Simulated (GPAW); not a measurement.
**Worked example: self-consistent single point of Si (R-3m, 2 atoms in the cell) in GPAW**

Method of the run: PBEsol, GPAW PAW datasets PBEsol (made by gpaw-setup) (plane waves; GPAW).

Input:

```python
from ase import Atoms
from ase.units import GPa
from gpaw import GPAW

atoms = Atoms(['Si', 'Si'],
              cell=[[0.000000, 2.707354, 2.707354],
                    [2.707354, 0.000000, 2.707354],
                    [2.707354, 2.707354, 0.000000]],
              scaled_positions=[[0.005331, 0.005331, 0.005331],
                                [0.250000, 0.250000, 0.250000]],
              pbc=True)

calc = GPAW(mode={'name': 'pw', 'ecut': 600},
            xc='PBEsol',
            kpts=(5, 5, 5),
            occupations={'name': 'fermi-dirac', 'width': 0.01},
            nbands=-8,
            convergence={'forces': 0.001, 'bands': -6},
            symmetry={'symmorphic': False, 'tolerance': 0.0005},
            maxiter=120)

atoms.calc = calc

energy = atoms.get_potential_energy()
print('Energy (eV):', round(energy, 6))
forces = atoms.get_forces()
print('Forces (eV/Ang):')
print(forces.round(5))
stress = atoms.get_stress()
print('Stress (GPa, Voigt):', (stress / GPa).round(4))
```

Output, abridged:

```
Input parameters:
  convergence: {bands: -6,
                forces: 0.001}
  kpts: [5 5 5]
  maxiter: 120
  mode: {ecut: 600,
         name: pw}
  nbands: -8
  occupations: {name: fermi-dirac,
                width: 0.01}
  symmetry: {symmorphic: False,
             tolerance: 0.0005}
  xc: PBEsol

species:
  Si:
    name: Silicon
    Z: 14.0
    valence: 4
    core: 10
    charge: 0.0
    file: Si.PBEsol.gz

    # Using partial waves for Si as LCAO basis

Reference energy: -15743.393420  # eV

Spin-paired calculation

Convergence criteria:
 Maximum [total energy] change in last 3 cyles: 0.0005 eV / valence electron
 Maximum integral of absolute [dens]ity change: 0.0001 electrons / valence electron
 Maximum integral of absolute [eigenst]ate change: 4e-08 eV^2 / valence electron
 Maximum change in the atomic [forces] across last 2 cycles: 0.001 eV/Ang OR
Maximum error relative to the maximum force is below inf
 Maximum number of scf [iter]ations: 120

Symmetries present (total): 6
Symmetries with fractional translations: 0
125 k-points: 5 x 5 x 5 Monkhorst-Pack grid
19 k-points in the irreducible part of the Brillouin zone
       k-points in crystal coordinates                weights
   0:     0.00000000    0.00000000    0.00000000          1/125
   1:     0.20000000    0.00000000   -0.20000000          6/125
   2:     0.20000000    0.00000000    0.00000000          6/125
   [... 7 lines left out ...]
          ...
  18:     0.40000000    0.40000000    0.40000000          2/125

Wave functions: Plane wave expansion
  Cutoff energy: 600.000 eV
  Number of coefficients (min, max): 1313, 1363
  Pulay-stress correction: 0.000000 eV/Ang^3 (de/decut=0.000000)

Occupation numbers: Fermi-Dirac:
  width: 0.0100  # eV

Eigensolver

Densities:
  Coarse grid: 24*24*24 grid
  Fine grid: 48*48*48 grid
  Total Charge: 0.000000

Density mixing:
  Method: separate
  Backend: pulay
  Linear mixing parameter: 0.05
  old densities: 5
  Damping of long wavelength oscillations: 50

Hamiltonian:
  XC and Coulomb potentials evaluated on a 48*48*48 grid
  External potential:
    NoExternalPotential

XC parameters: PBEsol with 2 nearest neighbor stencil

Number of atoms: 2
Number of atomic orbitals: 8
Number of bands in calculation: 12
Number of valence electrons: 8
Bands to converge: 6

Density initialized from atomic densities
  8 bands from LCAO basis set
  4 bands from random numbers

Atomic positions and initial magnetic moments

Positions:
   0 Si     0.028866    0.028866    0.028866    ( 0.0000,  0.0000,  0.0000)
   1 Si     1.353677    1.353677    1.353677    ( 0.0000,  0.0000,  0.0000)

Unit cell:
           periodic     x           y           z      points  spacing
  1. axis:    yes    0.000000    2.707354    2.707354    24     0.1303
  2. axis:    yes    2.707354    0.000000    2.707354    24     0.1303
  3. axis:    yes    2.707354    2.707354    0.000000    24     0.1303

  Lengths:   3.828777   3.828777   3.828777
  Angles:   60.000000  60.000000  60.000000

Effective grid spacing dv^(1/3) = 0.1421

     iter     time        total  log10-change:
                         energy   eigst   dens  force
iter:   1 --:--:--   -11.544554   +0.70
iter:   2 --:--:--   -11.530656   -0.95  -0.78
iter:   3 --:--:--   -11.429808   -1.59  -0.80
iter:   4 --:--:--   -11.390397   -2.99  -1.29
iter:   5 --:--:--   -11.394288   -3.10  -1.59
iter:   6 --:--:--   -11.390663c  -3.75  -1.81
iter:   7 --:--:--   -11.390669c  -5.58  -3.04
iter:   8 --:--:--   -11.390677c  -5.92  -3.04
iter:   9 --:--:--   -11.390676c  -6.92  -3.45
iter:  10 --:--:--   -11.390676c  -8.47c -4.33c
iter:  11 --:--:--   -11.390676c  -8.36c -4.30c -2.66
iter:  12 --:--:--   -11.390676c  -9.87c -4.81c -4.53c

Converged after 12 iterations.

Dipole moment: (-3.393273, -3.393273, -3.393273) |e|*Ang

Energy contributions relative to reference atoms: (reference = -15743.393420)

Kinetic:        +16.546634
Potential:      -14.430756
External:        +0.000000
XC:             -13.482193
Entropy (-ST):   -0.000000
Local:           -0.024361
SIC:             +0.000000
--------------------------
Free energy:    -11.390676
Extrapolated:   -11.390676

Showing only first 2 kpts
 Kpt  Band  Eigenvalues  Occupancy
  0     2      5.51110    2.00000
  0     3      5.51110    2.00000
  0     4      7.79704    0.00000
  0     5      7.79704    0.00000

  1     2      2.26566    2.00000
  1     3      4.42329    2.00000
  1     4      8.12363    0.00000
  1     5      9.42120    0.00000

Fermi level: 5.65274

Gap: 0.294 eV
Transition (v -> c):
  (s=0, k=0, n=3, [0.00, 0.00, 0.00]) -> (s=0, k=16, n=4, [0.40, 0.40, 0.00])
Direct/indirect transitions are different
Direct gap: 2.286 eV
Transition at: (s=0, k=0, n=3, [0.00, 0.00, 0.00])
Energy (eV): -11.390676

Forces in eV/Ang:
  0 Si   -0.43444   -0.43444   -0.43444
  1 Si    0.43446    0.43446    0.43446

Stress tensor:
    -0.009963    -0.007929    -0.007929
    -0.007929    -0.009963    -0.007929
    -0.007929    -0.007929    -0.009963
Stress (GPa, Voigt): [-1.5962 -1.5962 -1.5962 -1.2703 -1.2703 -1.2703]
```

The run converged in 12 iterations. GPAW prints stress with tension positive.

The starting cell has typed, rounded lattice constants, without a prior relaxation at this level. Its lattice was rescaled by up to half a per cent. One atom was moved a little off its site on purpose.
